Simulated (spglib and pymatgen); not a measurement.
Total pair distribution g(r) of the ideal crystal, all pairs weighted alike, broadened by a Gaussian of σ = 0.08 Å:

(r (Å), g(r)): (1.4, 0.00); (1.5, 0.14); (1.6, 1.20); (1.7, 3.59); (1.8, 3.48); (1.9, 0.84); (2.0, 0.04); (2.1, 0.00); (2.2, 0.00); (2.3, 0.04); (2.4, 0.43); (2.5, 0.92); (2.6, 0.79); (2.7, 1.44); (2.8, 1.28); (2.9, 1.93); (3.0, 3.34); (3.1, 1.85); (3.2, 0.33); (3.3, 0.23); (3.4, 0.90); (3.5, 0.91); (3.6, 0.29); (3.7, 0.20); (3.8, 1.07); (3.9, 1.43); (4.0, 0.77); (4.1, 0.79); (4.2, 0.74); (4.3, 0.54); (4.4, 0.27); (4.5, 1.41); (4.6, 2.65); (4.7, 1.09); (4.8, 0.27); (4.9, 0.34); (5.0, 0.78); (5.1, 1.81); (5.2, 2.76); (5.3, 1.44); (5.4, 0.63); (5.5, 0.93); (5.6, 0.46); (5.7, 0.45); (5.8, 0.70); (5.9, 0.58); (6.0, 0.84)

Problem. To which candidate does the pair distribution belong?
A) HfB12, Fm-3m (No. 225), a = b = c = 7.3701 Å, α = β = γ = 90.00°
B) HfI4, C2/c (No. 15), a = 12.1837 Å, b = 12.1484 Å, c = 13.0725 Å, α = γ = 90.00°, β = 116.06°
C) BN, F-43m (No. 216), a = b = c = 3.6260 Å, α = β = γ = 90.00°
D) HfO2, Fm-3m (No. 225), a = b = c = 5.0322 Å, α = β = γ = 90.00°

Solution. A, HfB12, Fm-3m (No. 225), a = b = c = 7.3701 Å, α = β = γ = 90.00°

Other candidates: HfI4, DFT-relaxed, Materials Project mp-569059; BN, DFT-relaxed, Materials Project mp-1639; HfO2, DFT-relaxed, Materials Project mp-550893.

Coordinates from mp-1001600 of the Materials Project (computed, not measured). Worked out with spglib and pymatgen to 0.01 Å.
